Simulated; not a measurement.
Output of an unnamed-code run (abridged):

```
WARN basis.ecutwfc = 420 eV, the default
WARN dft: RAYON_NUM_THREADS=1 ignored (pool sized by the plan → 1); use --threads N
Pseudopotentials: kind: paw
Pseudopotential: B, paw, valence charge 3
Pseudopotential: N, paw, valence charge 5
Crystal: 4 atoms, lattice volume = 106.843 Å³
Basis set: ecut = 420 eV, 2069 PW (Γ), exchange–correlation on 36×40×216 points (8 copies of the dense FFT grid, shifted against one another)
Bands: 12, of which v1, the nominal top of the filled ones, is band 8 counted from 1 (7 counted from 0)
Symmetry: 4 space group operations
Space group: Pmn21 (ITA 31), of the structure as read, at distance tolerance 4.7e-5 Å
k-points: 25 of 72 (time reversal used)
Initial density: superposition of atomic densities (neutral atoms: chi_scale 0, normalization atom), corrected by the library's trained network
Initial wavefunctions: pseudopotential atomic-orbital guess
Eigensolver: davidson
Functional: x = pbe(κ = 0.804, μ = 0.2195149727645171), c = pbe(β = 0.06672455060314922)
SCF iter   1: F=—  HF=-1076.406824 eV  |F-HF|=—  |Δ(HF+E_count)|=         —  Δρ=9.91e-3  dr2=7.41e-2  ethr=1.77e-3  ⟨swp⟩=5.9  Hψ=1952  notcnv=0
all-band conjugate gradients solve this SCF's bands
preconditioner: auto → LDOS
SCF iter   2: F=—  HF=-1076.422085 eV  |F-HF|=—  |Δ(HF+E_count)|=   1.53e-2  S|Δr|=    0.00e0  Δρ=9.12e-3  dr2=1.11e-1  ethr=4.63e-4  ⟨swp⟩=2.1  Hψ=791  notcnv=0
SCF iter   3: F=—  HF=-1076.401080 eV  |F-HF|=—  |Δ(HF+E_count)|=   2.10e-2  S|Δr|=    0.00e0  Δρ=1.35e-3  dr2=2.40e-3  ethr=4.63e-4  ⟨swp⟩=2.4  Hψ=536  notcnv=0
SCF iter   4: F=—  HF=-1076.400909 eV  |F-HF|=—  |Δ(HF+E_count)|=   1.71e-4  S|Δr|=    0.00e0  Δρ=2.60e-4  dr2=5.46e-5  ethr=1.50e-5  ⟨swp⟩=2.2  Hψ=478  notcnv=0
SCF iter   5: F=—  HF=-1076.400922 eV  |F-HF|=—  |Δ(HF+E_count)|=   1.32e-5  S|Δr|=    0.00e0  Δρ=5.96e-5  dr2=4.62e-6  ethr=3.41e-7  ⟨swp⟩=2.2  Hψ=512  notcnv=0
SCF iter   6: F=—  HF=-1076.400923 eV  |F-HF|=—  |Δ(HF+E_count)|=   8.20e-7  S|Δr|=    0.00e0  Δρ=1.28e-5  dr2=1.84e-7  ethr=2.88e-8  ⟨swp⟩=2.1  Hψ=472  notcnv=0
SCF iter   7: F=-1076.400923 eV  HF=-1076.400923 eV  |F-HF|=6.75e-8  |Δ(HF+E_count)|=   2.98e-8  S|Δr|=    0.00e0  Δρ=2.67e-6  dr2=4.89e-9  ethr=6.25e-10  ⟨swp⟩=9.6  Hψ=1810  notcnv=0
SCF 1 converged in 7 iterations: F = -1076.400923 eV  dr2 = 4.89e-9
SCF converged after 7 iterations
Stability not checked (fill_not_monotonic)
Free energy (F): -1076.400923 eV
Harris-Foulkes:  -1076.400923 eV  (|F-HF|=6.75e-8)
Internal energy: -1076.405184 eV  (E = F + TS)
E sigma→0 (E₀):  -1076.401989 eV
Entropy (-TS):   0.004261 eV (1.065 meV/atom)
Fermi energy:    0.247562 eV
Step filling:    the computed levels leave a gap of 0.3184 eV = 1.2 smearing widths
--- Per-component energies (eV) ---
  E_band       = -126.017687
  E_kinetic    = 355.166770
  E_local      = -6223.542183  (includes V_loc(G=0)·N_el)
  E_nonlocal   = 114.329400
  E_hartree    = 2948.354105
  E_xc         = -181.754408
  E_vxc        = -225.651864  (∫ρ·V_xc dr)
  E_paw        = -411.141649  (= ΣΔE_a)
  E_vpaw       = -43.028393  (= ΣTr[D̂ρ^β])
  E_aug_tail   = 0.000193  (compensation charges beyond the density's cutoff)
  E_ewald      = 2322.182589
  E_smearing   = 0.004261  (= −TS)
  E_closure    = 0.000000  (closes the sum)
  Σ components = -1076.400923   (vs F -1076.400923, Δ=0.00e0)
--- Forces (eV/Å), atoms counted from 1 ---
  atom   1  B      0.00000000    -3.18347748    -4.68204138
  atom   2  B      0.00000000    -3.18347748     4.68204138
  atom   3  N      0.00000000     3.18343693     3.95940682
  atom   4  N      0.00000000     3.18343693    -3.95940682
  max |Σ_I F_I| component: 8.11e-5 eV/Å
--- Stress (GPa, compression-positive) ---
        7.796386       0.000000       0.000000
        0.000000      -9.117807       0.000000
        0.000000       0.000000      -4.178137
  P = ⅓ Tr σ = -1.8332 GPa (-18.332 kbar)
  The stress holds the Pulay correction. Without it, at fixed plane waves, as pw.x and ABINIT print it: P = -2.0456 GPa
--- Band table (eV; the first three rows and the last of 25) ---
  k-point 0: bands = ["-20.5693", "-15.1532", "-7.3629", "-5.8580", "-5.5154", "-3.2911", "-1.5791", "0.0463", "1.0227", "1.6062", "3.3215", "3.9958"]
  k-point 1: bands = ["-20.3585", "-15.1530", "-7.9750", "-7.2403", "-3.4192", "-3.1068", "-2.8139", "0.0661", "1.4983", "1.9554", "3.6722", "3.9311"]
  k-point 2: bands = ["-19.7360", "-15.3536", "-9.6440", "-7.1649", "-4.3568", "-2.5798", "-1.8377", "0.0351", "1.0630", "3.0196", "4.4376", "4.5773"]
  k-point 24: bands = ["-14.6506", "-14.6506", "-9.7764", "-9.7764", "-5.7935", "-5.7935", "-3.4606", "-3.4606", "0.8591", "0.8591", "8.5701", "8.5701"]
```

The structure:

```
CELL_PARAMETERS angstrom
      2.39710     0.00000     0.00000
      0.00000     2.83174     0.00000
      0.00000     0.00000    15.74005
ATOMIC_POSITIONS crystal
  B  0.75000 0.87230 0.55527
  B  0.25000 0.37230 0.44472
  N  0.25000 0.50230 0.54300
  N  0.75000 0.00230 0.45700
```

Task: Write an input that gives this output.

Result: Other spellings and defaults could give the same log, and not every line can be read from it. The input that was run (DFT, PBE, plane waves, default PAW files):

Input for the unnamed code:
```yaml
# BN
crystal:
  lattice:
    - [2.397101, 0.000000, 0.000000]
    - [0.000000, 2.831740, 0.000000]
    - [0.000000, 0.000000, 15.740052]
  atoms:
    - { symbol: B, position: [0.750000, 0.872300, 0.555275] }
    - { symbol: B, position: [0.250000, 0.372300, 0.444725] }
    - { symbol: N, position: [0.250000, 0.502300, 0.543001] }
    - { symbol: N, position: [0.750000, 0.002300, 0.456999] }
kpoints:
  mp_grid:
    grid: [9, 8, 1]
hamiltonian:
  xc: pbe
  pseudopotentials:
    kind: paw
scf:
  occupations:
    method: methfessel_paxton
    width: 0.272
output:
  forces: true
  eigenvalues: true
  stress: true
```

The starting cell was generated: these elements placed on a structure prototype, without a prior relaxation; it need not be a known phase or ordering of this composition. Its lattice was rescaled in the plane by a random factor within 2.5 % of one. Forces in this geometry exceed 1 eV/Å.

The unnamed code is a quantum-chemistry and plane-wave program.
